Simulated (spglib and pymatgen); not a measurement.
Simulated powder pattern, Fe Kα, λ = 1.93735 Å (kinematic, ideal powder, no thermal factors, no anomalous dispersion; the 14 strongest lines at most, above 1 %, up to 2θ = 90°):

```tsv
2θ (°)	I/Imax (%)
28.33	100
35.64	84
35.78	41
50.10	10
50.14	12
57.80	13
58.60	34
63.92	25
64.20	23
66.26	9.0
66.37	10.0
70.44	8.6
70.58	8.5
75.47	11
```

### Question
To which candidate does the pattern belong?
A. RbAlF4, P4/mmm (No. 123), a = b = 3.6466 Å, c = 6.2733 Å, α = β = γ = 90.00°
B. Rb3AlF6, Fm-3m (No. 225), a = b = c = 8.8446 Å, α = β = γ = 90.00°
C. CaMoF6, R-3, hexagonal axes (No. 148), a = b = 5.6054 Å, c = 14.8630 Å, α = β = 90.00°, γ = 120.00°
D. CaAlF5, C2/c (No. 15), a = 8.7299 Å, b = 6.3067 Å, c = 7.3196 Å, α = γ = 90.00°, β = 114.91°

### Answer
D, CaAlF5, C2/c (No. 15), a = 8.7299 Å, b = 6.3067 Å, c = 7.3196 Å, α = γ = 90.00°, β = 114.91°

Other candidates: CaMoF6, DFT-relaxed, Materials Project mp-1401355; RbAlF4, DFT-relaxed, Materials Project mp-5479; Rb3AlF6, DFT-relaxed, Materials Project mp-1113633.

The structure is the DFT-relaxed one (GGA, GGA+U or r2SCAN) of Materials Project entry mp-8836. Worked out with spglib and pymatgen to 0.01 Å.
